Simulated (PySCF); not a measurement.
Si(F)2(Br)(Me) (CH3BrF2Si), SMILES F[Si](F)(Br)C. Atoms are numbered in the order given.

```xyz
8

C     -1.5816    -1.6114     0.0000
Si     0.0686    -0.8025     0.0000
F      0.9278    -1.2467     1.2872
F      0.9278    -1.2467    -1.2872
Br    -0.0686     1.3910     0.0000
H     -2.1525    -1.3168     0.8926
H     -2.1525    -1.3168    -0.8926
H     -1.4660    -2.7061     0.0000
```

Geometry: PBE0-D3(BJ)/def2-SVP.

All values below come from PBE/def2-TZVP in PySCF.

ESP charges are fitted to the potential on shells at 1.4 to 2.0 van der Waals radii. Atomic charges (e):

| atom | Mulliken | IAO | ESP fit |
|---|---|---|---|
| C1 | -0.47 | -0.79 | -0.70 |
| Si2 | 0.72 | 1.48 | ___ |
| F3 | -0.26 | -0.50 | -0.22 |
| F4 | -0.26 | -0.50 | -0.22 |
| Br5 | -0.18 | -0.24 | ___ |
| H6 | 0.15 | 0.18 | ___ |
| H7 | 0.15 | 0.18 | ___ |
| H8 | 0.15 | 0.18 | ___ |

Problem. Complete the blanks. (An estimate is asked for; the answer gives what the named calculation found.)

Solution. 
- Si2, ESP fit: 0.62
- Br5, ESP fit: -0.12
- H6, ESP fit: 0.20
- H7, ESP fit: 0.20
- H8, ESP fit: 0.24

Computed Mayer and Wiberg (Löwdin basis) orders of the bonds:
```json
[
 {"bond": "C1–Si2", "Mayer": "1.05", "Wiberg": "1.24"},
 {"bond": "Si2–F3", "Mayer": "1.17", "Wiberg": "1.73"},
 {"bond": "Si2–F4", "Mayer": "1.17", "Wiberg": "1.73"},
 {"bond": "Si2–Br5", "Mayer": "1.20", "Wiberg": "1.80"},
 {"bond": "C1–H6", "Mayer": "0.93", "Wiberg": "0.89"},
 {"bond": "C1–H7", "Mayer": "0.93", "Wiberg": "0.89"},
 {"bond": "C1–H8", "Mayer": "0.93", "Wiberg": "0.88"}
]
```
